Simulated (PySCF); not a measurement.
Gas-phase reaction: 5 ethylsilane ⇌ H₂CSiH₂ + 2 Si₂H₆ + 3 C₃H₈

Energies from PySCF, thermal terms from the rigid-rotor harmonic-oscillator model, ideal gas at 1 bar. † marks an energy on the PBE0/def2-TZVP geometry and frequencies; other levels use their own. 6-31G* has spherical d functions here. All species are closed-shell singlets. H₂CSiH₂: computed as isolated molecules; such fragments, hydroxides, amides, oligomers or adducts are transient or little studied in the gas.

HF/6-31G* gives ΔH°(298 K) = 202 kJ.

### Question
What do ωB97X-V/def2-TZVP†, BLYP/def2-TZVP†, r2SCAN/def2-TZVP† give?

### Answer
ωB97X-V/def2-TZVP†: 219 kJ; BLYP/def2-TZVP†: 158 kJ; r2SCAN/def2-TZVP†: 198 kJ. For scale, ΔH°(298 K) is 202 kJ at this level, 223 kJ at ωB97M-V/def2-TZVP†, and runs from 158 to 224 kJ over the 19 levels computed († marks an energy on the PBE0/def2-TZVP geometry).
